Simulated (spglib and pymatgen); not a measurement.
Space group R-3, hexagonal axes (No. 148); a = b = 9.368 Å, c = 17.735 Å, α = β = 90.00°, γ = 120.00°

```
atom  site  symmetry       x       y       z
----  ----  --------  ------  ------  ------
Sr      3a       -3.  0.0000  0.0000  0.0000
Sr      6c        3.  0.0000  0.0000  0.2021
Sr     18f         1  0.0665  0.4160  0.2603
Pt     18f         1  0.3114  0.0617  0.1019
```

Question: Expand the sites to the full conventional cell.

Answer: 45 atoms, in fractional coordinates:

```csv
atom,x,y,z
Sr,0.0000,0.0000,0.0000
Sr,0.3333,0.6667,0.6667
Sr,0.6667,0.3333,0.3333
Sr,0.0000,0.0000,0.2021
Sr,0.0000,0.0000,0.7979
Sr,0.3333,0.6667,0.4646
Sr,0.3333,0.6667,0.8688
Sr,0.6667,0.3333,0.1312
Sr,0.6667,0.3333,0.5354
Sr,0.0162,0.2668,0.5936
Sr,0.0665,0.4160,0.2603
Sr,0.0827,0.6828,0.0730
Sr,0.2507,0.9838,0.5936
Sr,0.2668,0.2507,0.4064
Sr,0.3172,0.3998,0.0730
Sr,0.3495,0.9335,0.2603
Sr,0.3998,0.0827,0.9270
Sr,0.4160,0.3495,0.7397
Sr,0.5840,0.6505,0.2603
Sr,0.6002,0.9173,0.0730
Sr,0.6505,0.0665,0.7397
Sr,0.6828,0.6002,0.9270
Sr,0.7332,0.7493,0.5936
Sr,0.7493,0.0162,0.4064
Sr,0.9173,0.3172,0.9270
Sr,0.9335,0.5840,0.7397
Sr,0.9838,0.7332,0.4064
Pt,0.0219,0.6050,0.5648
Pt,0.0617,0.7503,0.8981
Pt,0.0836,0.3553,0.7686
Pt,0.2497,0.3114,0.8981
Pt,0.2716,0.9164,0.7686
Pt,0.3114,0.0617,0.1019
Pt,0.3553,0.2716,0.2314
Pt,0.3950,0.4170,0.5648
Pt,0.4170,0.0219,0.4352
Pt,0.5830,0.9781,0.5648
Pt,0.6050,0.5830,0.4352
Pt,0.6447,0.7284,0.7686
Pt,0.6886,0.9383,0.8981
Pt,0.7284,0.0836,0.2314
Pt,0.7503,0.6886,0.1019
Pt,0.9164,0.6447,0.2314
Pt,0.9383,0.2497,0.1019
Pt,0.9781,0.3950,0.4352
```

Structure: Materials Project mp-1104074, relaxed with DFT. Analysis: spglib and pymatgen, 0.01 Å.
